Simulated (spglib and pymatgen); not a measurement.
**CuH₂(SeO₃)₂: one structure**

The cell below is in an arbitrary setting: basis, origin, orientation and order of atoms are not standard.

```
CuH2(SeO3)2
1.0
   -5.48343    -7.42331     6.50275
    5.84363     0.00000     0.00000
    0.36020     0.00000     6.50275
Cu H O Se
2 4 12 4
Cartesian
 -1.30860  -5.83198   6.87347
  1.43312  -2.12032   3.62210
  0.91605  -5.10353   4.67775
  4.01797  -2.84877   7.92913
  5.05209  -1.39187   5.81782
 -3.53325  -6.56042   9.06919
  1.48493  -4.07265   9.90414
 -0.65596  -1.99197   5.00770
  0.33733  -1.77469   2.03042
 -0.21282  -5.48635   8.46515
  1.74150  -0.16799   3.84280
 -2.04418  -6.17760  11.78454
 -3.39767  -5.96032   8.25908
  2.52890  -2.46595   5.21377
  4.48321  -0.36100   0.59143
  3.52219  -2.24867   2.23649
 -1.61698  -3.87964   6.65277
  0.78047  -5.70363   5.48787
  4.72928  -0.89651   2.21809
 -1.86305  -3.34413   5.02611
  1.23886  -4.60817   8.27748
 -3.49586  -7.05578  11.97221
```

Q: Reduce this cell to its standard setting and name the space group.

A: Monoclinic, point group 2/m, Pearson symbol mP22; the primitive cell holds 22 atoms. Sites, in one of the equivalent choices of origin:

Space group P2₁/c (No. 14); a = 5.844 Å, b = 7.423 Å, c = 8.506 Å, α = 90.00°, β = 130.14°, γ = 90.00°

```
atom  site  symmetry       x       y       z
----  ----  --------  ------  ------  ------
Cu      2a        -1  0.0000  0.0000  0.0000
H       4e         1  0.0639  0.4019  0.1623
Se      4e         1  0.6385  0.1649  0.2159
O       4e         1  0.0846  0.7370  0.0339
O       4e         1  0.4172  0.0466  0.2448
O       4e         1  0.1575  0.4827  0.2869
```

Structure: Materials Project mp-24164, relaxed with DFT. By spglib and pymatgen, symprec 0.01 Å.
